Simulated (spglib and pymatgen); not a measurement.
Cs$_{2}$LiScCl$_{6}$: one structure

```
CELL_PARAMETERS angstrom
      0.00000     5.20596     5.20596
      5.20596     0.00000     5.20596
      5.20596     5.20596     0.00000
ATOMIC_POSITIONS crystal
  Cs 0.75000 0.75000 0.75000
  Cs 0.25000 0.25000 0.25000
  Li 0.50000 0.50000 0.50000
  Sc 0.00000 0.00000 0.00000
  Cl 0.75814 0.24186 0.24186
  Cl 0.24186 0.75814 0.75814
  Cl 0.24186 0.75814 0.24186
  Cl 0.75814 0.24186 0.75814
  Cl 0.24186 0.24186 0.75814
  Cl 0.75814 0.75814 0.24186
```

Compute the reciprocal basis b1, b2, b3 (a_i·b_j = 2π δ_ij).

rows in 1/Å:
```
-0.6035   0.6035   0.6035
 0.6035  -0.6035   0.6035
 0.6035   0.6035  -0.6035
```

Zone volume 0.8790 Å⁻³.

Reduce the Γ-centred 7×7×7 Monkhorst–Pack mesh by symmetry and time reversal: how many points are left?

20 of 343.

The structure is the DFT-relaxed one (GGA, GGA+U or r2SCAN) of Materials Project entry mp-1113004. Analysis: spglib and pymatgen, 0.01 Å.
